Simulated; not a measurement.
# Hf2NO2 MXene monolayer in a perpendicular field, part 2 of 2

Aim: how the Hf2NO2 MXene monolayer screens a field along its normal, and what the field does to its bands. A positive field points along +c.

Plane-wave DFT, PBE-D3(BJ), built-in PAW (set soft_1); PAW set soft_1.

So far. Step 2 (Relaxing the slab): The lattice constant a goes from 3.217 to 3.215 Å.

## (3) Single point, field 0

A sawtooth potential applies the field, turning back in the middle of the vacuum. With the dipole correction the typed value is the field outside the slab. The induced dipole is small, so the SCF threshold is tight.

The cell differs from the one that the last finished run ended in (c 41.025 → 22.652 Å).

Contents of input.yaml:

```yaml
crystal:
  lattice:
    - [3.2145116992, 0.0, 0.0]
    - [-1.6072558496, 2.7838487923, 0.0]
    - [0.0, 0.0, 22.6523229363]
  atoms:
    - { symbol: O, position: [0.3333333333, 0.6666666667, 0.3973102461] }
    - { symbol: Hf, position: [0.6666666667, 0.3333333333, 0.441030885] }
    - { symbol: "N", position: [0.0, 0.0, 0.5] }
    - { symbol: Hf, position: [0.3333333333, 0.6666666667, 0.558969115] }
    - { symbol: O, position: [0.6666666667, 0.3333333333, 0.6026897539] }
kpoints:
  mp_grid: { grid: [18, 18, 1] }
  band_path:
    path: [[0, 0, 0], [0.5, 0, 0], [0.33333333, 0.33333333, 0], [0, 0, 0]]
    npoints: 16
hamiltonian:
  xc: pbe
  dispersion: d3bj
  pseudopotentials: { kind: paw, paw: { folder: soft_1 } }
scf:
  occupations: { method: fermi_dirac, width: 0.02585 }
  convergence: { dr2_threshold: 1.0e-10 }
efield:
  axis: 3
  dipole_correction: true
  ramp_position: 0.97
  ramp_width: 0.06
  amplitude: 0
output:
  dos: { projected: true, e_range: [-6, 5] }
  write_potential: true
  write_density: true
  volumetric_format: npy
  elf: true
```

The run is started by

```
dft run input.yaml --threads 2 --pin off --max-ram 3072MiB --backend cpu --events-out ev --progress --plain --runs-dir out
```

Numbers of over 12 decimals in the logs are rounded to 6 here.

What it wrote:

```text
[...]
Crystal: 5 atoms, lattice volume = 202.709 Å³
Basis set: ecut = 420 eV, 4035 PW (Γ)
Bands: 42, of which v1, the nominal top of the filled ones, is band 35 counted from 1 (34 counted from 0)
Symmetry: 6 space group operations
k-points: 37 of 324 (time reversal used)
[...]
SCF iter   1: F=—  HF=-32977.621117 eV  |F-HF|=—  |Δ(HF+E_count)|=         —  Δρ=9.62e-2  dr2=2.14e1  ethr=3.10e-3  p=0.000 e·Å  D=2.46e-14 V/Å  ΔV_dip=-0.00 eV  dr2_dipole=7.56e-9  V_vac-E_F(+/−)=6.61/6.61 eV  ⟨swp⟩=8.7  Hψ=6926  notcnv=0
efield: sawtooth ramp at fractional position 0.9700 (set: `efield.ramp_position`, or a place that a band, a saddle search or an elastic batch's reference lends), width 0.0600; the density the first Hamiltonian is built on has a dipole p = 0.000 e·Å; the dipole correction subtracts the counter field D = 2.46e-14 V/Å, which shifts the + side's vacuum level by -0.00 eV against the − side's; the planar-averaged density in the ramp window peaks in size at 8.9e-6 e/Å³
[...]
SCF iter   2: F=—  HF=-32977.124848 eV  |F-HF|=—  |Δ(HF+E_count)|=   4.96e-1  Δρ=1.13e-1  dr2=2.24e1  ethr=3.10e-3  p=0.000 e·Å  D=4.67e-5 V/Å  ΔV_dip=-0.00 eV  dr2_dipole=3.29e-7  V_vac-E_F(+/−)=2.48/2.48 eV  ⟨swp⟩=4.4  Hψ=4682  notcnv=0  defer=79
[...]
SCF iter  12: F=-32971.899015 eV  HF=-32971.899015 eV  |F-HF|=1.46e-11  |Δ(HF+E_count)|=  3.78e-10  Δρ=1.69e-7  dr2=4.34e-11  ethr=1.00e-12  p=0.000 e·Å  D=1.82e-7 V/Å  ΔV_dip=-0.00 eV  dr2_dipole=1.26e-12  V_vac-E_F(+/−)=4.56/4.56 eV  ⟨swp⟩=16.4  Hψ=8414  notcnv=0
SCF 1 converged in 12 iterations: F = -32971.899015 eV  dr2 = 4.34e-11
[...]
NSCF: frozen V_eff on 49 k-points
efield: sawtooth ramp at fractional position 0.9700 (kept from the solve that this one continues, or follows in the run), width 0.0600; the density the first Hamiltonian is built on has a dipole p = 0.000 e·Å; the dipole correction subtracts the counter field D = 1.82e-7 V/Å, which shifts the + side's vacuum level by -0.00 eV against the − side's; the planar-averaged density in the ramp window peaks in size at 9.4e-6 e/Å³
[...]
SCF converged after 12 iterations
Free energy (F): -32971.899015 eV
[...]
Internal energy: -32971.894042 eV  (E = F + TS)
E sigma→0 (E₀):  -32971.896529 eV
Entropy (-TS):   -0.004973 eV (-0.995 meV/atom)
Fermi energy:    2.023463 eV
Dipole field:    D = -0.000001 V/Å  (p = -0.000001 e·Å, saw-weighted, corrected)
Work function:   Φ+ = 4.5576 eV   Φ− = 4.5576 eV
Levels:          The Fermi level and band energies are counted from a zero that moves with the ramp; work functions are not
[...]
--- Band table (eV; the first three rows and the last of 37) ---
  k-point 0: bands = [... 31 lower, -1.7791, -1.3194, -1.3194, 2.6752, 2.6752, 2.7640, 4.3778, 4.5380, ... 3 higher]
  k-point 1: bands = [... 31 lower, -1.7024, -1.5285, -1.3960, 2.6069, 2.7827, 2.8360, 4.3801, 4.5622, ... 3 higher]
  k-point 2: bands = [... 31 lower, -2.0681, -1.5896, -1.5325, 2.3551, 3.0613, 3.0644, 4.4969, 4.6533, ... 3 higher]
  k-point 36: bands = [... 31 lower, -3.0818, -2.4479, -2.4479, 3.1391, 3.7139, 3.7139, 4.9480, 5.5491, ... 3 higher]
```

Run time: 34 s. Hardware: 2 threads of Arm Neoverse V1, shared host; peak memory 0.62 GiB; 68 s of CPU time.

This step gave:

| Quantity | Value |
| --- | --- |
| energy at zero smearing | -32971.8965 eV |
| work function, upper face | 4.558 eV |
| dipole along the normal | -1.47e-6 e·Å |

Running mean over a fixed 2.7 Å (it still follows the layers) of the planar mean; the ramp of the sawtooth is left out. Electron's electrostatic potential energy less the Fermi level against z:

z (Å), electron's electrostatic potential energy less the Fermi level (eV) and a bar from the least value:
```
        3        4.6 ##############################
        4        4.6 ##############################
        5        4.6 ##############################
        6        4.5 ##############################
        7        4.3 #############################
        8        0.3 ######################
        9       -6.3 #########
       10      -10.6 
       11      -10.3 #
       12      -10.6 
       13       -9.5 ##
       14       -4.0 #############
       15        2.3 ##########################
       16        4.5 ##############################
       17        4.6 ##############################
       18        4.6 ##############################
       19        4.6 ##############################
```

The density of states has structure finer than the step of the table below, so its rows give means over 0.2 eV, whole bins alone (the curve runs from -6 to 1.99 eV). Peaks (eV: height): -5.94: 16.3, -5.78: 7.58, -5.09: 13.9, -4.92: 11.2, -4.62: 12.0, -4.02: 13.1, 1.97: 9.06.

The density of states by energy, zero at the Fermi level; means over each step:

| energy (eV) | density of states (states/eV a cell) |
| --- | --- |
| -5.8 | 6.12 |
| -5.6 | 3.92 |
| -5.4 | 3.87 |
| -5.2 | 5.09 |
| -5.0 | 4.89 |
| -4.8 | 3.51 |
| -4.6 | 5.81 |
| -4.4 | 3.70 |
| -4.2 | 4.27 |
| -4.0 | 4.98 |
| -3.8 | 1.68 |
| -3.6 | 1.98 |
| -3.4 | 0.874 |
| -3.2 | 0 |
| -3.0 | 0 |
| -2.8 | 0 |
| -2.6 | 0 |
| -2.4 | 0 |
| -2.2 | 0 |
| -2.0 | 0 |
| -1.8 | 0 |
| -1.6 | 0 |
| -1.4 | 0 |
| -1.2 | 0 |
| -1.0 | 0 |
| -0.8 | 0.535 |
| -0.6 | 1.16 |
| -0.4 | 1.27 |
| -0.2 | 1.37 |
| 0.0 | 1.64 |
| 0.2 | 1.88 |
| 0.4 | 1.04 |
| 0.6 | 0.719 |
| 0.8 | 1.33 |
| 1.0 | 1.52 |
| 1.2 | 1.32 |
| 1.4 | 1.50 |
| 1.6 | 1.75 |
| 1.8 | 1.60 |

Projected DOS per atom over height of the atomic layer and energy from the Fermi level. Layers: O Hf N Hf O from below.

Ten even steps from '0' (0.00 states/eV) to '9' (1.94 states/eV), each cell a mean:
```
04140
03030
02020
02020
02020
03030
02020
01010
00000
00000
00000
00000
00000
00000
00000
20302
51715
51615
71417
91119
72027
96969
```
Columns: height of the atomic layer (Å) from 9 to 13.7 (not evenly spaced); rows upwards: energy from the Fermi level (eV) from -5.96 to 1.96.

Electronic bands along the path, in eV, zero at the Fermi level:

| point | band 31 | band 32 | band 33 | band 34 | band 35 | band 36 | band 37 | band 38 |
| --- | --- | --- | --- | --- | --- | --- | --- | --- |
| Γ | -5.74 | -3.80 | -3.34 | -3.34 | 0.65 | 0.65 | 0.74 | 2.35 |
| halfway | -5.48 | -4.72 | -4.13 | -3.72 | -0.34 | 1.65 | 2.02 | 2.68 |
| M | -5.06 | -5.03 | -4.12 | -4.02 | -0.82 | 1.95 | 3.07 | 3.68 |
| halfway | -5.24 | -4.91 | -4.61 | -4.04 | 0.00 | 2.20 | 2.47 | 2.62 |
| K | -5.11 | -5.11 | -4.47 | -4.47 | 1.12 | 1.69 | 1.69 | 2.92 |
| halfway | -5.35 | -4.68 | -4.52 | -3.80 | 0.19 | 0.95 | 2.47 | 2.81 |
| Γ | -5.74 | -3.80 | -3.34 | -3.34 | 0.65 | 0.65 | 0.74 | 2.35 |

Electrostatic potential energy in the ca plane at fractional y = 0.333, with atoms of Hf and O within 0.2 Å of it. With pseudopotentials it is smooth inside the atoms' cores, unlike the true potential.

Values in eV, 5 rows by 16 columns, each cell a mean:
```
  7   7   7   7   7   6   6  -4 -26 -12   0  -5 -10   6   7   7
  7   7   7   7   7   6   5 -10 -25 -20   1 -11 -28   6   7   7
  7   7   7   7   7   6   6  -4 -27 -12   0  -5 -11   6   7   7
  7   7   7   7   7   7   6   2  -4  -1  -5 -12   1   6   7   7
  7   7   7   7   7   7   6   2  -4  -1  -5 -12   1   6   7   7
```
Columns run along c (16.0 Å, from fractional 0.07 to 0.77 of the cell; values clipped at the 3rd and 97th percentile), rows up along a (3.2 Å). Atoms in or near the plane, at fractional coordinates: Hf at (0.44, 0.67), O at (0.60, 0.67).

Valence density in the ca plane at fractional y = 0.333, with atoms of Hf and O within 0.2 Å of it. It is the smooth field of the valence electrons, not physical close to the nuclei.

Values in e/Å³, 5 rows by 16 columns, each cell a mean:
```
 0  0  0  0  0  0  0  6  1  0  1  1  0  0  0  0
 0  0  0  0  0  0  1 29  2  0  2  5  0  0  0  0
 0  0  0  0  0  0  0  6  1  0  1  1  0  0  0  0
 0  0  0  0  0  0  0  0  0  0  0  0  0  0  0  0
 0  0  0  0  0  0  0  0  0  0  0  0  0  0  0  0
```
Columns run along c (16.0 Å, from fractional 0.12 to 0.82 of the cell), rows up along a (3.2 Å). Atoms in or near the plane, at fractional coordinates: Hf at (0.44, 0.67), O at (0.60, 0.67).

ELF in the ca plane at fractional y = 0.333, with atoms of Hf and O within 0.2 Å of it. It is the smooth field of the valence electrons, not physical close to the nuclei.

Values, 5 rows by 16 columns, each cell a mean:
```
0.00 0.00 0.00 0.00 0.00 0.06 0.19 0.60 0.27 0.19 0.40 0.75 0.34 0.02 0.00 0.00
0.00 0.00 0.00 0.00 0.00 0.02 0.31 0.85 0.38 0.17 0.61 0.66 0.49 0.04 0.00 0.00
0.00 0.00 0.00 0.00 0.00 0.06 0.20 0.62 0.27 0.18 0.42 0.75 0.35 0.02 0.00 0.00
0.00 0.00 0.00 0.00 0.01 0.24 0.49 0.17 0.44 0.28 0.21 0.20 0.06 0.00 0.00 0.00
0.00 0.00 0.00 0.00 0.01 0.24 0.51 0.17 0.45 0.29 0.20 0.18 0.05 0.00 0.00 0.00
```
Columns run along c (16.0 Å, from fractional 0.12 to 0.82 of the cell), rows up along a (3.2 Å). Atoms in or near the plane, at fractional coordinates: Hf at (0.44, 0.67), O at (0.60, 0.67).

The work function of the upper face is 4.56 eV.

## (4) Single point, field 0.1 V/Å

input.yaml, as its differences from that of step 3:

```diff
@@ -26,7 +26,6 @@
   dipole_correction: true
-  ramp_position: 0.97
-  ramp_width: 0.06
-  amplitude: 0
+  ramp_position: 0.932
+  ramp_width: 0.136
+  amplitude: 0.1
 output:
-  dos: { projected: true, e_range: [-6, 5] }
   write_potential: true
@@ -34,2 +33 @@
   volumetric_format: npy
-  elf: true
```

What it wrote:

```text
[...]
Crystal: 5 atoms, lattice volume = 202.709 Å³
Basis set: ecut = 420 eV, 4035 PW (Γ)
Bands: 42, of which v1, the nominal top of the filled ones, is band 35 counted from 1 (34 counted from 0)
Symmetry: 6 space group operations
k-points: 37 of 324 (time reversal used)
[...]
k-point 0: bands = [... 31 lower, -1.7792, -1.3196, -1.3196, 2.6749, 2.6749, 2.7637, 4.3729, 4.5378, ... 3 higher]
  k-point 1: bands = [... 31 lower, -1.7025, -1.5287, -1.3962, 2.6066, 2.7824, 2.8357, 4.3774, 4.5619, ... 3 higher]
  k-point 2: bands = [... 31 lower, -2.0683, -1.5898, -1.5326, 2.3548, 3.0610, 3.0641, 4.4952, 4.6530, ... 3 higher]
  k-point 36: bands = [... 31 lower, -3.0765, -2.4594, -2.4361, 3.1388, 3.7088, 3.7185, 4.9477, 5.5482, ... 3 higher]
[key lines of the parts left out:]
SCF converged after 14 iterations
Free energy (F): -32971.900402 eV
Fermi energy:    2.023172 eV
Dipole field:    D = 0.024766 V/Å  (p = 0.027744 e·Å, saw-weighted, corrected)
```

Wall time 35 s (2 threads); peak memory 0.6 GiB; 70 s of CPU time.

The dipole is 0.0277 e·Å.

## (5) Atoms held, field -0.1 V/Å

input.yaml, as its differences from that of step 4:

```diff
@@ -28,3 +28,3 @@
   ramp_width: 0.136
-  amplitude: 0.1
+  amplitude: -0.1
 output:
```

What it wrote:

```text
[...]
Crystal: 5 atoms, lattice volume = 202.709 Å³
Basis set: ecut = 420 eV, 4035 PW (Γ)
Bands: 42, of which v1, the nominal top of the filled ones, is band 35 counted from 1 (34 counted from 0)
Symmetry: 6 space group operations
k-points: 37 of 324 (time reversal used)
[...]
k-point 0: bands = [... 31 lower, -1.7792, -1.3196, -1.3196, 2.6749, 2.6749, 2.7637, 4.3729, 4.5378, ... 3 higher]
  k-point 1: bands = [... 31 lower, -1.7025, -1.5287, -1.3962, 2.6066, 2.7824, 2.8357, 4.3774, 4.5619, ... 3 higher]
  k-point 2: bands = [... 31 lower, -2.0683, -1.5898, -1.5326, 2.3548, 3.0610, 3.0641, 4.4952, 4.6530, ... 3 higher]
  k-point 36: bands = [... 31 lower, -3.0765, -2.4594, -2.4361, 3.1388, 3.7088, 3.7185, 4.9477, 5.5482, ... 3 higher]
[key lines of the parts left out:]
SCF converged after 14 iterations
Free energy (F): -32971.900402 eV
Fermi energy:    2.023172 eV
Dipole field:    D = -0.024766 V/Å  (p = -0.027744 e·Å, saw-weighted, corrected)
```

Wall time 35 s (2 threads); peak memory 0.6 GiB; 70 s of CPU time.

The dipole is -0.0277 e·Å.

## (6) Response, atoms held

This step: plane-wave DFT, PBE-D3(BJ), built-in PAW (set soft_1); response to a field along the normal, atoms held; PAW set soft_1.

The dipoles give the slope, and the difference of two potentials shows where the field is screened.

This step gave:

```yaml
equivalent_conductor_thickness_p_eps_0ae: 5.610 Å
distance_between_the_outer_atoms: 4.652 Å
```

Table of dipole of the cell by applied field:

| applied field (V/Å) | dipole of the cell (e·Å) |
| --- | --- |
| -0.1000 | -0.0277 |
| 0.0000 | -1.5e-6 |
| 0.1000 | 0.0277 |

Local field over the applied field, running mean. From the potentials at -0.1 and 0.1 V/Å; running mean over 2.5 Å. Table of local field over applied field by z:

| z (Å) | local field over applied field |
| --- | --- |
| 4.11 | 1.000 |
| 4.53 | 1.000 |
| 4.96 | 0.999 |
| 5.24 | 0.999 |
| 5.66 | 0.996 |
| 6.09 | 0.990 |
| 6.51 | 0.972 |
| 6.80 | 0.948 |
| 7.22 | 0.879 |
| 7.65 | 0.770 |
| 8.07 | 0.637 |
| 8.35 | 0.538 |
| 8.78 | 0.390 |
| 9.20 | 0.259 |
| 9.63 | 0.158 |
| 9.91 | 0.110 |
| 10.34 | 0.0630 |
| 10.76 | 0.0442 |
| 11.18 | 0.0438 |
| 11.47 | 0.0438 |
| 11.89 | 0.0442 |
| 12.32 | 0.0630 |
| 12.74 | 0.110 |
| 13.03 | 0.158 |
| 13.45 | 0.259 |
| 13.87 | 0.390 |
| 14.30 | 0.538 |
| 14.58 | 0.637 |
| 15.01 | 0.770 |
| 15.43 | 0.879 |
| 15.86 | 0.948 |
| 16.14 | 0.972 |
| 16.56 | 0.990 |
| 16.99 | 0.996 |
| 17.41 | 0.999 |
| 17.70 | 0.999 |
| 18.12 | 1.000 |
| 18.55 | 1.000 |

The induced electron density oscillates, so the rows of the table below give means over windows of 0.5 Å about each position, cut where the curve ends. Its maxima inside the range that stand out by 2 % of the span (Å: e/Å³ per V/Å): 8.35: 0.00362, 9.20: 0.00208, 10.76: 8.4e-4, 12.46: 2.6e-4, 13.73: -0.00162. Its minima: 8.92: 0.00162, 10.19: -2.6e-4, 11.89: -8.4e-4, 13.45: -0.00208, 14.30: -0.00362.

Electrons, planar mean, per unit field. Induced electron density against z; means over each step:

| z (Å) | induced electron density (e/Å³ per V/Å) |
| --- | --- |
| 4.5 | 7.0e-7 |
| 5.0 | 2.5e-6 |
| 5.5 | 9.5e-6 |
| 6.0 | 3.4e-5 |
| 6.5 | 1.2e-4 |
| 7.0 | 3.9e-4 |
| 7.5 | 0.00115 |
| 8.0 | 0.00267 |
| 8.5 | 0.00311 |
| 9.0 | 0.00187 |
| 9.5 | 8.9e-4 |
| 10.0 | -4.2e-5 |
| 10.5 | 3.7e-4 |
| 11.0 | 4.2e-4 |
| 11.5 | -1.9e-4 |
| 12.0 | -6.0e-4 |
| 12.5 | 9.2e-5 |
| 13.0 | -4.4e-4 |
| 13.5 | -0.00179 |
| 14.0 | -0.00261 |
| 14.5 | -0.00312 |
| 15.0 | -0.00154 |
| 15.5 | -5.6e-4 |
| 16.0 | -1.7e-4 |
| 16.5 | -5.1e-5 |
| 17.0 | -1.4e-5 |
| 17.5 | -3.8e-6 |
| 18.0 | -1.0e-6 |
| 18.5 | -3.5e-7 |

By hand: between -0.1 and 0.1 V/Å the dipole changes by 0.05549 e·Å, a slope of 0.2774 e·Å²/V. A perfect conductor of thickness t has p = ε₀AEt, so t = 180.95 × 0.2774 / 8.949 = 5.61 Å (e/ε₀ = 180.95 V·Å, A in Å²).

The induced dipole is that of a conductor 5.61 Å thick.

## (7) Results

* gap without field: none
* work function, upper face: 4.56 eV
* equivalent conductor thickness, atoms held: 5.61 Å

The induced dipole equals that of a perfect conductor 5.61 Å thick, while the outer atoms lie 4.65 Å apart. There is no gap over 0.03 eV, with or without the field. The first relaxation ran with spin and lost its moment, and the later runs have none; other magnetic states were not tried. Spin-orbit coupling is left out, which matters for the bands of elements this heavy. The MXene's terminations sit over the metal atoms of its far layer; the site over carbon or nitrogen, which some compounds prefer, was not run.

[Logs are printed without paths, hosts, clocks, repeated set-up lines and the standing remarks that a program may print on its own settings, such as how far it seeks lower states.]

[Hosts, paths, dates, database ids (printed as entryN), source tags and the programs' standing remarks are cut or masked in the printed files.]

[Maps of the electrostatic potential energy from the program leave out the sawtooth potential of an applied field or a dipole correction, so their vacuum need not be flat; planar profiles and work functions include it.]

[The density of states shown here was stored with 400 of the rows of the run's finer table, so its peaks can read low, often by over a quarter, or be missed, and its means over a window can be off by a tenth or more.]
